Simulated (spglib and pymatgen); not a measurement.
**FeCoAs4 in P2/m**

Space group P2/m (No. 10); a = 5.186 Å, b = 2.976 Å, c = 5.931 Å, α = 90.00°, β = 90.08°, γ = 90.00°

| atom | site | symmetry | x | y | z |
|---|---|---|---|---|---|
| Fe | 1a | 2/m | 0.0000 | 0.0000 | 0.0000 |
| Co | 1h | 2/m | 0.5000 | 0.5000 | 0.5000 |
| As | 2n | m | 0.6833 | 0.5000 | 0.1333 |
| As | 2m | m | 0.1797 | 0.0000 | 0.3613 |

Q: Describe the stacking of atomic layers parallel to (110) and the surface mesh of an ideal cut.

A: Surface mesh 5.931 Å × 5.979 Å, angle 90.1°, area 35.46 Å². The stacking repeats (up to a lateral shift) every 2.581 Å. Layers (atoms within 0.1 Å grouped), per mesh:

```json
[
 {"layer": "1", "height (Å)": "0.00", "atoms": "As2", "gap to next (Å)": "0.47"},
 {"layer": "2", "height (Å)": "0.47", "atoms": "Co Fe", "gap to next (Å)": "0.47"},
 {"layer": "3", "height (Å)": "0.94", "atoms": "As2", "gap to next (Å)": "1.64"}
]
```

Structure: Materials Project mp-1224972, relaxed with DFT. Worked out with spglib and pymatgen to 0.01 Å.
